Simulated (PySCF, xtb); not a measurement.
B(AsH2)(OMe)2 (C₂H₈AsBO₂), SMILES COB([AsH2])OC.

GFN2-xTB run with xtb at its own geometry gives an orbital gap of 5.30 eV and a dipole moment of 3.06 D.

The structure is a stationary point at r2SCAN-D4/def2-SVP. The values are those of a single conformer.

Question: What does PBE0/def2-TZVP in PySCF give? (An estimate is asked for; the answer gives what the named calculation found.)

Answer: gap 7.46 eV (levels -7.09 and 0.37 eV), dipole 1.99 D.
